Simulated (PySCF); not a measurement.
Gas-phase reaction: 4 BCl + 2 H + 2 O₂ ⇌ 2 BCl₂OH + B₂O₂

Energies from PySCF (xtb for GFN2), thermal terms from the rigid-rotor harmonic-oscillator model, ideal gas at 1 bar. † marks an energy on the PBE0/def2-TZVP geometry and frequencies; other levels use their own. CCSD(T) freezes the core. 6-31G* has spherical d functions here. Open shells (unrestricted): H (multiplicity 2), O₂ (multiplicity 3); the rest are closed-shell singlets. GFN2 has no spin-polarisation term. B3LYP is the form with VWN-RPA correlation. BCl₂OH: computed as isolated molecules; such fragments, hydroxides, amides, oligomers or adducts are transient or little studied in the gas. CCSD(T) isn't extrapolated to the basis-set limit. Warning, large T1 diagnostic: B₂O₂ (CCSD(T)/def2-SVP†).

| level | ΔH°(298 K), kJ |
|---|---|
| B3LYP/6-31G* | [?] |
| CCSD(T)/def2-SVP† | [?] |
| GFN2-xTB | -3370 |
| HF/6-31G* | -2516 |
| PBE0/def2-QZVP† | [?] |
| PBE0/def2-SVP† | -2869 |
| PBE0/def2-TZVP | -2807 |
| r2SCAN/def2-TZVP† | -2828 |
| ωB97M-V/def2-TZVP† | [?] |

### Question
Some entries are withheld; supply them.

### Answer

- B3LYP/6-31G*, ΔH°(298 K), kJ: -2791
- CCSD(T)/def2-SVP†, ΔH°(298 K), kJ: -2764
- PBE0/def2-QZVP†, ΔH°(298 K), kJ: -2822
- ωB97M-V/def2-TZVP†, ΔH°(298 K), kJ: -2810
